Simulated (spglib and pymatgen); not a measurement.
# Sm8Ga21Ru11 in C222

Space group C222 (No. 21); a = 15.999 Å, b = 16.057 Å, c = 5.589 Å, α = 90.00°, β = 90.00°, γ = 90.00°

```json
[
 {"atom": "Sm", "site": "8l", "symmetry": "1", "x": "0.1709", "y": "0.0921", "z": "0.2556"},
 {"atom": "Sm", "site": "8l", "symmetry": "1", "x": "0.0933", "y": "0.3288", "z": "0.2453"},
 {"atom": "Ga", "site": "4k", "symmetry": "..2", "x": "0.2500", "y": "0.2500", "z": "0.4981"},
 {"atom": "Ga", "site": "4k", "symmetry": "..2", "x": "0.2500", "y": "0.2500", "z": "0.0011"},
 {"atom": "Ga", "site": "4h", "symmetry": ".2.", "x": "0.5000", "y": "0.3148", "z": "0.5000"},
 {"atom": "Ga", "site": "4e", "symmetry": "2..", "x": "0.3232", "y": "0.0000", "z": "0.0000"},
 {"atom": "Ga", "site": "4f", "symmetry": "2..", "x": "0.1746", "y": "0.5000", "z": "0.5000"},
 {"atom": "Ga", "site": "4g", "symmetry": ".2.", "x": "0.0000", "y": "0.1749", "z": "0.0000"},
 {"atom": "Ga", "site": "8l", "symmetry": "1", "x": "0.1071", "y": "0.0826", "z": "0.7645"},
 {"atom": "Ga", "site": "8l", "symmetry": "1", "x": "0.0799", "y": "0.6060", "z": "0.2524"},
 {"atom": "Ga", "site": "2d", "symmetry": "222", "x": "0.5000", "y": "0.5000", "z": "0.5000"},
 {"atom": "Ru", "site": "8l", "symmetry": "1", "x": "0.2385", "y": "0.6164", "z": "0.2512"},
 {"atom": "Ru", "site": "8l", "symmetry": "1", "x": "0.1170", "y": "0.2397", "z": "0.7475"},
 {"atom": "Ru", "site": "2b", "symmetry": "222", "x": "0.0000", "y": "0.5000", "z": "0.0000"},
 {"atom": "Ru", "site": "2c", "symmetry": "222", "x": "0.0000", "y": "0.5000", "z": "0.5000"},
 {"atom": "Ru", "site": "2a", "symmetry": "222", "x": "0.0000", "y": "0.0000", "z": "0.0000"}
]
```

### Question
Do the factor-group analysis of the Γ-point phonons.

### Answer
Point group 222, 40 atoms in the primitive cell, 120 modes. Γ = 24A + 32B1 + 32B2 + 32B3. Acoustic: B1 + B2 + B3. IR active: 31B1 + 31B2 + 31B3. Raman active: 24A + 31B1 + 31B2 + 31B3. Silent: none. (Labels as in phonopy's character tables, standard setting.)

### Question
Can this crystal be polar, piezoelectric or chiral, and how many independent tensor components has it?

### Answer
| Item | Value |
|---|---|
| Point group | 222 |
| Centre of inversion | no |
| Chiral (Sohncke) group | yes |
| Spontaneous polarisation | forbidden |
| Dielectric tensor | 3 independent; non-zero ε11, ε22, ε33 |
| Piezoelectric tensor | 3 independent; non-zero d14, d25, d36 |
| Elastic tensor | 9 independent; non-zero C11, C12, C13, C22, C23, C33, C44, C55, C66 |

(Cartesian frame: a along x, b in the xy plane; Voigt indices.)

Coordinates from mp-1219444 of the Materials Project (computed, not measured). (spglib and pymatgen; tolerance 0.01 Å.)
